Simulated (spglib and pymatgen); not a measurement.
Be₂Fe: hexagonal, a = 4.1883 Å, b = 4.1883 Å, c = 6.7993 Å, α = 90.00°, β = 90.00°, γ = 120.00°.

### Question
Compute d for (3 -1 0) and (0 1 -1) and their interplanar angle.

### Answer
d(3 -1 0) = 1.371 Å, d(0 1 -1) = 3.200 Å, angle between normals 80.4°; both lie in the zone [133].

### Question
Give the spacings of the planes (121) and (3 2 -2) and the angle between them.

### Answer
d(121) = 1.344 Å, d(3 2 -2) = 0.808 Å, angle between normals 30.5°; both lie in the zone [-6 5 -4].

### Question
Compute d for (213) and (-1 3 0) and their interplanar angle.

### Answer
d(213) = 1.173 Å, d(-1 3 0) = 1.371 Å, angle between normals 64.7°; both lie in the zone [-9 -3 7].

The structure is the DFT-relaxed one (GGA, GGA+U or r2SCAN) of Materials Project entry mp-2225. Worked out with spglib and pymatgen to 0.01 Å.
